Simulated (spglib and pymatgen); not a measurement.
Simulated powder pattern, Fe Kα, λ = 1.93735 Å (kinematic, ideal powder, no thermal factors, no anomalous dispersion; the 14 strongest lines at most, above 1 %, up to 2θ = 90°):

```
2θ (°)  I/Imax (%)
------  ----------
19.43           18
30.31           41
39.44           40
41.45           26
45.72          100
58.55          6.2
59.32           27
68.06          9.0
73.59           26
74.94          9.2
75.95           26
84.88          4.4
88.16          4.5
88.82          9.4
```

Question: Pick the candidate that matches the pattern.
A. Ba(BRh)2, I4/mmm (No. 139), a = b = 3.9152 Å, c = 11.4835 Å, α = β = γ = 90.00°
B. YBRh3, Pm-3m (No. 221), a = b = c = 4.1788 Å, α = β = γ = 90.00°
C. HfBRh3, Pm-3m (No. 221), a = b = c = 4.0953 Å, α = β = γ = 90.00°
D. BaGe3Rh, I4mm (No. 107), a = b = 4.5506 Å, c = 10.3015 Å, α = β = γ = 90.00°

Answer: A, Ba(BRh)2, I4/mmm (No. 139), a = b = 3.9152 Å, c = 11.4835 Å, α = β = γ = 90.00°

Other candidates: BaGe3Rh, DFT-relaxed, Materials Project mp-1070247; YBRh3, DFT-relaxed, Materials Project mp-29725; HfBRh3, DFT-relaxed, Materials Project mp-1017578.

Coordinates from mp-7349 of the Materials Project (computed, not measured). By spglib and pymatgen, symprec 0.01 Å.
